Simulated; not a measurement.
## What NaGeH3 (model cell, started as cubic perovskite with Ge in the octahedra) distorts into

Wanted: the energy along a soft mode of NaGeH3 (model cell, started as cubic perovskite with Ge in the octahedra) and the structure at the end.

Program: an electronic-structure code. Level of theory: DFT PBE, scalar-relativistic, plane waves, PAW. Results are calculated unless marked as measured.

The structure was built from a prototype and need not be the compound's stable phase.

### 1. The starting structure

Symmetry: Pm-3m, No. 221, cubic system. Conventional cell: a = 3.923 Å, b = 3.923 Å, c = 3.923 Å, α = 90.00°, β = 90.00°, γ = 90.00°. Na has 12 H at 2.77 Å nearest. Nearest to Ge lie 6 H at 1.96 Å. Nearest to H lie 2 Ge at 1.96 Å. Farther neighbours are not listed.

### 2. Phonons on a q mesh

The cell comes from relaxations at this level that are not shown. Stability and thermal properties need the whole zone. Linear response on a 4×4×4 q mesh gives force constants as far as a supercell of that size would.

Input file input.yaml:

```yaml
crystal:
  lattice:
    - [3.9232438297, 0.0, 0.0]
    - [0.0, 3.9232438297, 0.0]
    - [0.0, 0.0, 3.9232438297]
  atoms:
    - { symbol: Na, position: [0.0, 0.0, 0.0] }
    - { symbol: Ge, position: [0.5, 0.5, 0.5] }
    - { symbol: H, position: [0.5, 0.5, 0.0] }
    - { symbol: H, position: [0.5, 0.0, 0.5] }
    - { symbol: H, position: [0.0, 0.5, 0.5] }
kpoints:
  mp_grid: { grid: [12, 12, 12] }
hamiltonian:
  xc: pbe
scf:
  occupations: { method: methfessel_paxton, width: 0.2 }
output:
  eigenvalues: true
phonons:
  method: dfpt
  qmesh: [4, 4, 4]
  temperatures: { t_max: 1000, t_step: 50 }
  qpath:
    path:
      - [[0.0, 0.0, 0.0], [0.0, 0.5, 0.0], [0.5, 0.5, 0.0], [0.0, 0.0, 0.0], [0.5, 0.5, 0.5], [0.0, 0.5, 0.0]]
      - [[0.5, 0.5, 0.5], [0.5, 0.5, 0.0]]
    npoints: 10
```

Started as:

```sh
$ dft run input.yaml --threads 8 --pin off --max-ram 14336MiB --backend cpu --events-out ev --progress --plain --runs-dir out
```

Numbers of over 12 decimals in the logs are rounded to 6 here.

The program printed:

```text
Engine: dft, aarch64-unknown-linux-gnu
Pseudopotentials: kind: paw
Pseudopotential: Na, paw, valence charge 9, recommended cutoff 420 eV (normal), Na.paw
Pseudopotential: Ge, paw, valence charge 14, recommended cutoff 420 eV (normal), Ge.paw
Pseudopotential: H, paw, valence charge 1, recommended cutoff 420 eV (normal), H.paw
Functional definition: PBE
  parameter kappa = 0.804
  parameter beta = 0.066725
  exchange = pbe_x(kappa = kappa, mu = beta*pi^2/3)
  correlation = pbe_c(beta = beta)
Crystal: 5 atoms, lattice volume = 60.386 Å³
Basis set: ecut = 420 eV, 1189 PW (Γ), exchange–correlation on 54×54×54 points (8 copies of the dense FFT grid, shifted against one another)
Bands: 18, of which v1, the nominal top of the filled ones, is band 13 counted from 1 (12 counted from 0)
Symmetry: 48 space group operations
k-points: 84 of 1728
Non-local potential: Na, projectors of the file, l = 0: 3, l = 1: 2, l = 2: 1
Non-local potential: Ge, projectors of the file, l = 0: 2, l = 1: 2, l = 2: 3, l = 3: 1
Non-local potential: H, projectors of the file, l = 0: 2, l = 1: 1
PAW form: soft (Blöchl's): semilocal exchange-correlation on the pseudo side does not see the compensation charge
PAW one-centre angular grid: Na, 110 points (default); XC on 64 Gauss nodes
PAW one-centre angular grid: Ge, 590 points (default); XC on 64 Gauss nodes
PAW one-centre angular grid: H, 110 points (default); XC on 64 Gauss nodes
Initial density: superposition of atomic densities (neutral atoms: chi_scale 0, normalization atom), corrected by the library's trained network
Initial wavefunctions: pseudopotential atomic-orbital guess
Functional: x = pbe(κ = 0.804, μ = 0.219515), c = pbe(β = 0.066725)
SCF iter   1: F=—  HF=-5828.176451 eV  |F-HF|=—  |Δ(HF+E_count)|=         —  Δρ=3.55e-3  dr2=1.11e-2  ethr=1.77e-3  ⟨swp⟩=5.1  Hψ=6601  notcnv=0
preconditioner: auto → Kerker (q_TF=auto, 2.371 Å⁻¹)  [metal: Δε(μ)=0.037 eV  Ē_g=9.616 eV  σ=0.200 eV  W_gap=0.15  n_scr=18 (ndim 8)  ℏωp=13.5 eV  f_vac=0.007  D(μ)=0.58/eV (n_scr^D=0)]
SCF iter   2: F=—  HF=-5828.173755 eV  |F-HF|=—  |Δ(HF+E_count)|=   2.70e-3  S|Δr|=    0.00e0  Δρ=2.42e-3  dr2=5.10e-3  ethr=4.28e-5  ⟨swp⟩=1.3  Hψ=2403  notcnv=0
SCF iter   3: F=—  HF=-5828.172581 eV  |F-HF|=—  |Δ(HF+E_count)|=   1.17e-3  S|Δr|=    0.00e0  Δρ=8.64e-4  dr2=1.06e-3  ethr=1.96e-5  ⟨swp⟩=2.0  Hψ=2072  notcnv=0
SCF iter   4: F=—  HF=-5828.172002 eV  |F-HF|=—  |Δ(HF+E_count)|=   5.79e-4  S|Δr|=    0.00e0  Δρ=4.46e-4  dr2=1.69e-4  ethr=4.06e-6  ⟨swp⟩=2.0  Hψ=2221  notcnv=0
SCF iter   5: F=—  HF=-5828.171967 eV  |F-HF|=—  |Δ(HF+E_count)|=   3.56e-5  S|Δr|=    0.00e0  Δρ=1.31e-4  dr2=1.11e-5  ethr=6.51e-7  ⟨swp⟩=2.1  Hψ=1857  notcnv=0
SCF iter   6: F=—  HF=-5828.171968 eV  |F-HF|=—  |Δ(HF+E_count)|=   1.63e-6  S|Δr|=    0.00e0  Δρ=4.59e-5  dr2=8.18e-7  ethr=4.27e-8  ⟨swp⟩=2.0  Hψ=2475  notcnv=0
SCF iter   7: F=—  HF=-5828.171969 eV  |F-HF|=—  |Δ(HF+E_count)|=   4.54e-7  S|Δr|=    0.00e0  Δρ=1.73e-5  dr2=1.16e-7  ethr=3.15e-9  ⟨swp⟩=2.0  Hψ=2562  notcnv=0
SCF iter   8: F=—  HF=-5828.171969 eV  |F-HF|=—  |Δ(HF+E_count)|=   5.05e-8  S|Δr|=    0.00e0  Δρ=3.50e-6  dr2=5.45e-9  ethr=4.47e-10  ⟨swp⟩=2.3  Hψ=2343  notcnv=0
SCF iter   9: F=—  HF=-5828.171969 eV  |F-HF|=—  |Δ(HF+E_count)|=   9.53e-9  S|Δr|=    0.00e0  Δρ=8.19e-7  dr2=4.34e-10  ethr=2.10e-11  ⟨swp⟩=2.0  Hψ=1807  notcnv=0
SCF iter  10: F=—  HF=-5828.171969 eV  |F-HF|=—  |Δ(HF+E_count)|=  8.47e-10  S|Δr|=    0.00e0  Δρ=1.84e-7  dr2=2.11e-11  ethr=1.67e-12  ⟨swp⟩=2.3  Hψ=2227  notcnv=0
SCF iter  11: F=-5828.171969 eV  HF=-5828.171969 eV  |F-HF|=1.82e-12  |Δ(HF+E_count)|=  7.19e-11  S|Δr|=    0.00e0  Δρ=4.82e-8  dr2=1.11e-12  ethr=1.00e-12  ⟨swp⟩=7.3  Hψ=6209  notcnv=0
the search or the solves at the SCF's close seem to have found levels that the self-consistency loop had missed (the run counts 1). By its estimate they hold under 1e-12 electrons; where the run keeps them, the occupations were computed again with them
SCF 1 converged in 11 iterations: F = -5828.171969 eV  dr2 = 1.11e-12
  greatest PAW one-centre occupation: 0.999 electrons in one spin orbital (limit 2), on the Na atom at site 0 (counted from 0), in its partial waves of l = 0
Initial density: read from a saved state, or passed on in memory by an earlier SCF of this step, an earlier step, the calling program or the single point that the run made first
iter 1 solved again at ethr=3.42e-8 eV; its pass at ethr=3.10e-3 eV (dr2=8.89e-6 eV) is discarded
SCF iter   1: F=—  HF=-5828.171967 eV  |F-HF|=—  |Δ(HF+E_count)|=         —  Δρ=1.87e-7  dr2=9.34e-12  ethr=3.42e-8  ⟨swp⟩=3.1  Hψ=10836  notcnv=0
eigensolver tolerance schedule: the retry pair's looser diagonalisation over-reported the residual by 951922.39 of it (diagonalisation noise at an unbounded share of the residual, at the tolerance the schedule requests for it); recorded, not acted on — ethr = c·dr2/N_el stays at c = 1.0e-1
preconditioner: auto → Kerker (q_TF=auto, 2.371 Å⁻¹)  [metal: Δε(μ)=0.037 eV  Ē_g=9.577 eV  σ=0.200 eV  W_gap=0.16  n_scr=18 (ndim 8)  ℏωp=13.5 eV  f_vac=0.007  D(μ)=0.56/eV (n_scr^D=0)]
SCF iter   2: F=—  HF=-5828.171969 eV  |F-HF|=—  |Δ(HF+E_count)|=   1.18e-6  S|Δr|=    0.00e0  Δρ=8.61e-8  dr2=1.55e-12  ethr=1.00e-12  ⟨swp⟩=5.9  Hψ=6159  notcnv=0
SCF iter   3: F=-5828.171969 eV  HF=-5828.171969 eV  |F-HF|=9.09e-13  |Δ(HF+E_count)|=  2.73e-12  S|Δr|=    0.00e0  Δρ=5.58e-8  dr2=6.96e-13  ethr=1.00e-12  ⟨swp⟩=1.0  Hψ=3372  notcnv=0
SCF 2 converged in 3 iterations: F = -5828.171969 eV  dr2 = 6.96e-13
phonons: the bands overlap, so this run is a metal and interpolates without the dipole-dipole term. If the crystal is really an insulator or semiconductor, its LO-TO splitting is missing
NSCF: frozen V_eff on 84 k-points
WARN: eigensolver did not converge in 5 slots of this pass, the one above among them; of largest residual over every band (k=1): 1 band(s) unlocked (lowest unlocked band 17, counted from 0; max residual 3.35e-3 eV among the unlocked bands, 3.35e-3 eV over every band); of lowest unlocked band (k=0): band 17
NSCF: frozen V_eff on 343 k-points
DFPT response loops at q = (0, 0, 0) (fractional): preconditioner auto → Kerker (q_TF=auto, 2.371 Å⁻¹) (partly filled bands, converged f_vac=0.007); β = 1.00, the filter's whole step (`scf.mixing.beta` (0.50) is not read by the response loops under this deck's `scf.mixing.preconditioner`; to damp them name `kerker` or `kerker_dos`, under which they read `scf.mixing.beta`, and type it under 1.00, their step now; both keys bind the ground state too); Broyden in place of MSR1
NSCF: frozen V_eff on 1176 k-points
DFPT response loops at q = (0, 0, 0.25) (fractional): mixed as the last ones told, above
NSCF: frozen V_eff on 686 k-points
DFPT response loops at q = (0, 0, -0.5) (fractional): mixed as the last ones told, above
NSCF: frozen V_eff on 2016 k-points
DFPT response loops at q = (0, 0.25, 0.25) (fractional): mixed as the last ones told, above
NSCF: frozen V_eff on 1176 k-points
DFPT response loops at q = (0, 0.25, -0.5) (fractional): mixed as the last ones told, above
NSCF: frozen V_eff on 686 k-points
DFPT response loops at q = (0, -0.5, -0.5) (fractional): mixed as the last ones told, above
NSCF: frozen V_eff on 3456 k-points
DFPT response loops at q = (0.25, 0.25, 0.25) (fractional): mixed as the last ones told, above
NSCF: frozen V_eff on 2016 k-points
DFPT response loops at q = (0.25, 0.25, -0.5) (fractional): mixed as the last ones told, above
NSCF: frozen V_eff on 1176 k-points
DFPT response loops at q = (0.25, -0.5, -0.5) (fractional): mixed as the last ones told, above
NSCF: frozen V_eff on 686 k-points
DFPT response loops at q = (-0.5, -0.5, -0.5) (fractional): mixed as the last ones told, above
SCF converged after 11 iterations
Stability not checked: this state was not tested for a lower state beside it, because cold or Methfessel-Paxton smearing, or corrected tetrahedra, fill the levels in a way that the test cannot read (fill_not_monotonic; see scf.lower_state_search)
Free energy (F): -5828.171969 eV
Harris-Foulkes:  -5828.171969 eV  (|F-HF|=1.82e-12)
Internal energy: -5828.172023 eV  (E = F + TS)
E sigma→0 (E₀):  -5828.171982 eV
Entropy (-TS):   0.000054 eV (0.011 meV/atom)
Fermi energy:    5.474752 eV
--- Per-component energies (eV) ---
  E_band       = -411.468606
  E_kinetic    = 270.446651
  E_local      = -3887.227419  (includes V_loc(G=0)·N_el)
  E_nonlocal   = 534.530220
  E_hartree    = 1584.033100
  E_xc         = -141.311262
  E_vxc        = -149.161817  (∫ρ·V_xc dr)
  E_paw        = -2280.905137  (= ΣΔE_a)
  E_vpaw       = -348.119198  (= ΣTr[D̂ρ^β])
  E_aug_tail   = -0.003261  (compensation charges beyond the density's cutoff)
  E_ewald      = -1907.734915
  E_smearing   = 0.000054  (= −TS)
  E_closure    = 0.000000  (closes the sum)
  Σ components = -5828.171969   (vs F -5828.171969, Δ=0.00e0)
--- Band table (eV; the first three rows and the last of 84) ---
  k-point 0: bands = [... 9 lower, -6.0334, 2.7083, 2.7083, 5.3170, 5.3170, 5.3170, 6.8468, 13.3347, ... 1 higher]
  k-point 1: bands = [... 9 lower, -5.9829, 2.2549, 2.7275, 5.3538, 5.3538, 5.3878, 7.4127, 12.9031, ... 1 higher]
  k-point 2: bands = [... 9 lower, -5.8353, 1.3218, 2.7815, 5.4589, 5.4589, 5.5692, 8.7081, 11.9717, ... 1 higher]
  k-point 83: bands = [... 9 lower, -2.2035, -0.4130, -0.4130, -0.4130, 7.3368, 7.3368, 7.3368, 10.4824, ... 1 higher]
--- Phonons (Γ-DFPT): 4 representative perturbations + reference (Σ response iterations 15) ---
  ASR residual: 2.107e-5 → 0.000e0 eV/Å²; symmetrization residual: 4.315e-7 eV/Å²
  ASR residual per site (eV/Å²): 2.11e-5 1.42e-7 1.39e-5 1.39e-5 1.39e-5
  Γ frequencies (cm⁻¹): -1210.20 -1210.20 -1210.20 0.00 0.00 0.00 68.39 68.39 68.39 624.71 624.71 624.71 642.64 642.64 642.64
--- Phonons (arbitrary-q DFPT): 10 irreducible q on the 4×4×4 mesh ---
  q = [0.0000, 0.0000, 0.0000] (star 1, of the zone-centre solve; hermiticity 1.61e-7, symmetrization 4.09e-12): -1210.20 -1210.20 -1210.20 -0.00 0.00 0.00 68.39 68.39 68.39 624.71 624.71 624.71 642.64 642.64 642.64
  q = [0.0000, 0.0000, 0.2500] (star 6, 9 solved perturbations in 4536 linear systems a pass and spin channel, the states on 588 of 1728 k-point pairs; hermiticity 3.75e-7, symmetrization 1.94e-12): -1265.86 -1265.86 26.17 26.17 64.90 64.90 78.53 104.15 558.57 558.57 610.38 624.10 631.54 631.54 772.32
  q = [0.0000, 0.0000, -0.5000] (star 3, 9 solved perturbations in 2646 linear systems a pass and spin channel, the states on 343 of 1728 k-point pairs; hermiticity 1.59e-7, symmetrization 2.22e-12): -1337.68 -1337.68 58.89 58.89 77.93 77.93 124.63 126.37 365.50 365.50 573.81 595.35 627.78 627.78 982.51
  q = [0.0000, 0.2500, 0.2500] (star 12, 9 solved perturbations in 7686 linear systems a pass and spin channel, the states on 1008 of 1728 k-point pairs; hermiticity 4.53e-7, symmetrization 1.48e-13): -1304.12 35.10 43.18 62.39 84.75 95.93 108.66 434.08 554.64 556.84 614.48 632.71 664.45 733.01 878.33
  q = [0.0000, 0.2500, -0.5000] (star 12, 15 solved perturbations on 588 of 1728 k-point pairs; hermiticity 1.92e-7, symmetrization 5.59e-14): -1352.07 59.22 65.54 81.05 83.79 90.44 139.91 230.92 314.16 549.82 592.15 616.56 727.22 741.34 1008.00
  q = [0.0000, -0.5000, -0.5000] (star 3, 9 solved perturbations in 2646 linear systems a pass and spin channel, the states on 343 of 1728 k-point pairs; hermiticity 1.53e-7, symmetrization 8.08e-14): -1413.25 -223.73 60.18 70.38 70.38 108.00 161.22 161.22 254.49 254.49 568.03 568.03 812.26 818.24 1054.99
  q = [0.2500, 0.2500, 0.2500] (star 8, 4 solved perturbations in 4536 linear systems a pass and spin channel, the states on 1728 of 1728 k-point pairs; hermiticity 4.49e-7, symmetrization 2.14e-12): 56.52 56.52 71.93 88.40 88.40 121.89 420.31 425.54 425.54 516.80 684.95 684.95 730.78 891.23 891.23
  q = [0.2500, 0.2500, -0.5000] (star 12, 9 solved perturbations in 7686 linear systems a pass and spin channel, the states on 1008 of 1728 k-point pairs; hermiticity 2.28e-7, symmetrization 8.78e-13): -62.03 69.73 73.23 78.72 111.74 140.80 166.52 215.04 411.63 527.94 693.10 715.59 739.58 898.42 1032.88
  q = [0.2500, -0.5000, -0.5000] (star 6, 9 solved perturbations in 4536 linear systems a pass and spin channel, the states on 588 of 1728 k-point pairs; hermiticity 8.18e-8, symmetrization 1.27e-13): -239.50 -66.58 -66.58 75.96 85.57 85.57 143.69 186.37 186.37 527.93 713.13 713.13 803.71 972.81 1076.58
  q = [-0.5000, -0.5000, -0.5000] (star 1, 4 solved perturbations in 931 linear systems a pass and spin channel, the states on 343 of 1728 k-point pairs; hermiticity 6.90e-8, symmetrization 3.06e-12): -254.24 -254.24 -254.24 88.77 88.77 88.77 174.81 174.81 174.81 533.37 795.11 795.11 795.11 1074.63 1074.63
  sum rule: each row above includes the acoustic sum rule's correction from the zone centre's row sums; it moved no ω² by more than (1.93 cm⁻¹)²
  mesh force constants: q→R imaginary residual 1.34e-18; ASR residual 2.107e-5 → 0.000e0 eV/Å²; symmetrization residual 4.441e-15 eV/Å²
  interpolated dispersion: 62 rows × 15 modes
  density of states and harmonic sums: on the 16×16×16 q-mesh, interpolated from the force constants of a 4×4×4 supercell (no non-analytic term)
  largest difference from the sums on the solved wave vectors: F 1.43e-2 eV, S 5.17e-5 and C_V 3.59e-5 eV/K
  zero-point energy: 0.324742 eV/cell   skipped modes (ω ≤ 0): 319, of them read as no rigid motion or as one in doubt: 316 (1.790e0 modes/cell left out, lowest -1413.25 cm⁻¹)   left out of the sums: 1.19e-1 of the cell's modes: C_V's classical limit lies that fraction below 3 k_B per atom; for a crystal, a wire or a layer, F and S can be off by more, and a phonons.interpolated_qmesh denser along its periods is the remedy for the sampling
```

It took 8.6 min on 8 threads of Arm Neoverse V2, shared host; peak memory 3.9 GiB; 66 min of CPU time.

This step gave:

- volume per atom: 12.08 Å³
- gap on the k-mesh: 0 eV
- sum-rule residual before enforcement: 2.11e-5 eV/Å²
- lowest frequency on the path: -1413 cm⁻¹
- point group: m-3m
- highest frequency on the path or at a solved wavevector: 1145 cm⁻¹
- highest optical mode at the zone centre (no LO-TO term): 642.6 cm⁻¹
- lowest optical zone-centre mode: -1210 cm⁻¹
- lowest mode on the q mesh (acoustic modes at Γ apart): -1413 cm⁻¹

Frequencies (cm⁻¹) solved at each irreducible wavevector; negative means imaginary. Frequencies by wavevector, by row:

```tsv
q in reciprocal lattice units	star	mode 1	mode 2	mode 3	mode 4	mode 13	mode 14	mode 15
0 0 0	1	-1210	-1210	-1210	0	642.6	642.6	642.6
0 0 0.25	6	-1266	-1266	26.2	26.2	631.5	631.5	772.3
0 0 -0.5	3	-1338	-1338	58.9	58.9	627.8	627.8	982.5
0 0.25 0.25	12	-1304	35.1	43.2	62.4	664.5	733	878.3
0 0.25 -0.5	12	-1352	59.2	65.5	81	727.2	741.3	1008
0 -0.5 -0.5	3	-1413	-223.7	60.2	70.4	812.3	818.2	1055
0.25 0.25 0.25	8	56.5	56.5	71.9	88.4	730.8	891.2	891.2
0.25 0.25 -0.5	12	-62	69.7	73.2	78.7	739.6	898.4	1033
0.25 -0.5 -0.5	6	-239.5	-66.6	-66.6	76	803.7	972.8	1077
-0.5 -0.5 -0.5	1	-254.2	-254.2	-254.2	88.8	795.1	1075	1075
```

Interpolated from a 4×4×4 q mesh. The phonon branches at the labelled points (cm⁻¹):

```tsv
point	branch 1	branch 2	branch 3	branch 4	branch 12	branch 13	branch 14	branch 15
Γ	-1210	-1210	-1210	0	625	643	643	643
halfway	-1266	-1266	26	26	624	632	632	772
X	-1338	-1338	59	59	595	628	628	982
halfway	-1352	59	66	81	617	727	741	1008
M	-1413	-224	60	70	568	812	818	1055
halfway	-1304	35	43	62	633	664	733	878
Γ	-1210	-1210	-1210	0	625	643	643	643
halfway	56	56	72	88	685	731	891	891
R	-254	-254	-254	89	795	795	1075	1075
halfway	-62	70	73	79	716	740	898	1033
X	-1338	-1338	59	59	595	628	628	982
jump to R	-254	-254	-254	89	795	795	1075	1075
halfway	-240	-67	-67	76	713	804	973	1077
M	-1413	-224	60	70	568	812	818	1055
```

Symmetry leaves 10 wavevectors to solve. The lowest mode among them, the acoustic zeros apart, lies at q = (0, -0.5, -0.5) and is imaginary, 1413.2i cm⁻¹, so the energy falls along it.

### 3. The mode frozen in, largest atomic shift 0 Å

The mode followed lies at q = (0, 0, -0.5) with frequency 1337.7i cm⁻¹ and is 2-fold degenerate, one of the unstable modes though not the softest. At small amplitude the distorted cell has space group no. 11 by a symmetry search on the positions. The undistorted cell that holds it gives the zero of energy on the same k mesh.

System of this step: NaGeH3 (model cell, started as cubic perovskite with Ge in the octahedra). The structure is cubic, space group Pm-3m (No. 221). Conventional cell: a = 3.923 Å, b = 3.923 Å, c = 3.923 Å, α = 90.00°, β = 90.00°, γ = 90.00°. Nearest to Na lie 12 H at 2.77 Å. Nearest to Ge lie 6 H at 1.96 Å. Nearest to H lie 2 Ge at 1.96 Å. Nearest to H lie 2 Ge at 1.96 Å. Farther neighbours are not listed.

Input file input.yaml:

```yaml
crystal:
  lattice:
    - [3.9232438297, 0.0, 0.0]
    - [0.0, 3.9232438297, 0.0]
    - [0.0, 0.0, 7.8464876594]
  atoms:
    - { symbol: Na, position: [0.0, 0.0, 0.5] }
    - { symbol: Na, position: [0.0, 0.0, 0.0] }
    - { symbol: Ge, position: [0.5, 0.5, 0.25] }
    - { symbol: Ge, position: [0.5, 0.5, 0.75] }
    - { symbol: H, position: [0.5, 0.5, 0.0] }
    - { symbol: H, position: [0.5, 0.5, 0.5] }
    - { symbol: H, position: [0.5, 0.0, 0.25] }
    - { symbol: H, position: [0.5, 0.0, 0.75] }
    - { symbol: H, position: [0.0, 0.5, 0.25] }
    - { symbol: H, position: [0.0, 0.5, 0.75] }
kpoints:
  mp_grid: { grid: [10, 10, 6] }
hamiltonian:
  xc: pbe
scf:
  occupations: { method: methfessel_paxton, width: 0.2 }
output:
  forces: true
  stress: true
  eigenvalues: true
```

The program printed:

```text
[...]
Crystal: 10 atoms, lattice volume = 120.772 Å³
Basis set: ecut = 420 eV, 2355 PW (Γ), exchange–correlation on 54×54×108 points (8 copies of the dense FFT grid, shifted against one another)
Bands: 36, of which v1, the nominal top of the filled ones, is band 26 counted from 1 (25 counted from 0)
Symmetry: 32 space group operations
[...]
k-points: 84 of 600
[...]
k-point 0: bands = [... 22 lower, 2.7123, 3.0251, 5.3157, 5.3157, 5.3157, 5.9812, 5.9812, 6.7060, ... 6 higher]
  k-point 1: bands = [... 22 lower, 2.7316, 3.0020, 5.3525, 5.3525, 5.3871, 5.9261, 5.9261, 6.5390, ... 6 higher]
  k-point 2: bands = [... 22 lower, 2.7856, 2.9412, 5.4576, 5.4576, 5.5689, 5.7857, 5.7857, 6.1922, ... 6 higher]
  k-point 83: bands = [... 22 lower, -0.6132, -0.6132, 1.8631, 1.8631, 6.5207, 6.5207, 8.5758, 8.5758, ... 6 higher]
[key lines of the parts left out:]
SCF converged after 8 iterations
Free energy (F): -11656.324349 eV
Fermi energy:    5.471199 eV
P = ⅓ Tr σ = 0.0552 GPa (0.552 kbar)
```

The job ended after 2.2 s (8 threads; peak memory 0.66 GiB).

This step gave:

| Item | Value |
| --- | --- |
| pressure | 0.05516 GPa |
| energy from the undistorted cell | 0 meV/atom |

The run ends at a pressure of 0.06 GPa.

(Continued in part 2 of 3.)

[Logs are printed without paths, hosts, clocks, repeated set-up lines and the standing remarks that a program may print on its own settings, such as how far it seeks lower states.]

[Hosts, paths, dates, database ids (printed as entryN), source tags and the programs' standing remarks are cut or masked in the printed files.]
